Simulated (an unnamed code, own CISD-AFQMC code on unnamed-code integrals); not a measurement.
CHNS, SMILES `N=C=S` (charge 0, multiplicity 1).

Cartesian coordinates (Å):
```xyz
4

N     -0.7750    -0.3091    -0.0105
C      0.4005    -0.0691    -0.0022
S      1.9599     0.0938     0.0037
H     -1.5855     0.2844     0.0090
```
Charge 0, multiplicity 1.

Frozen-core correlation energies in cc-pVTZ at a geometry from B3LYP-D3(BJ)/def2-TZVP, on an HF energy of -490.46288 Ha (<S^2> = 0.00). Wave-function levels are from the unnamed code, the walk from an own CISD-AFQMC code on the unnamed code integrals (time step 0.005/Ha, trial state from CCSD amplitudes, largest double 0.06).

```csv
level,correlation energy (mHa)
MP2,-521.4
CCSD,-530.6
CCSD(T),-561.8
```

### Question
What correlation energy does phaseless AFQMC give, and where does it lie among these levels?

### Answer
-563.4 ± 0.4 mHa (one standard error). AFQMC minus each level: MP2 -42.0 mHa, CCSD -32.8 mHa, CCSD(T) -1.6 mHa.
